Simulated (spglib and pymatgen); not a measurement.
A powder of IrRh₃ is tetragonal.

Simulated powder pattern, Co Kα, λ = 1.79026 Å (kinematic, ideal powder, no thermal factors, no anomalous dispersion; the 18 strongest lines at most, above 1 %, up to 2θ = 90°):

```json
[
 {"2θ (°)": "27.11", "I/Imax (%)": "2.9"},
 {"2θ (°)": "30.42", "I/Imax (%)": "9.0"},
 {"2θ (°)": "38.77", "I/Imax (%)": "2.5"},
 {"2θ (°)": "47.95", "I/Imax (%)": "100"},
 {"2θ (°)": "50.01", "I/Imax (%)": "2.6"},
 {"2θ (°)": "55.90", "I/Imax (%)": "16"},
 {"2θ (°)": "56.00", "I/Imax (%)": "32"},
 {"2θ (°)": "63.30", "I/Imax (%)": "1.4"},
 {"2θ (°)": "65.07", "I/Imax (%)": "2.7"},
 {"2θ (°)": "70.11", "I/Imax (%)": "1.1"},
 {"2θ (°)": "78.35", "I/Imax (%)": "1.7"},
 {"2θ (°)": "83.12", "I/Imax (%)": "21"},
 {"2θ (°)": "83.20", "I/Imax (%)": "11"}
]
```

**Question.** Assign Miller indices and find the cell.

**Answer.** Centring I, a = 3.814 Å, b = 3.814 Å, c = 7.639 Å, α = 90.00°, β = 90.00°, γ = 90.00°. Lines: 27.11° (002), 30.42° (101), 38.77° (110), 47.95° (112), 50.01° (103), 55.90° (004), 56.00° (200), 63.30° (202), 65.07° (211), 70.11° (114), 78.35° (213), 83.12° (204), 83.20° (220). The structure behind the pattern has space group I4/mmm (No. 139); the lines alone need not fix it.

Structure: Materials Project mp-1184794, relaxed with DFT. (spglib and pymatgen; tolerance 0.01 Å.)
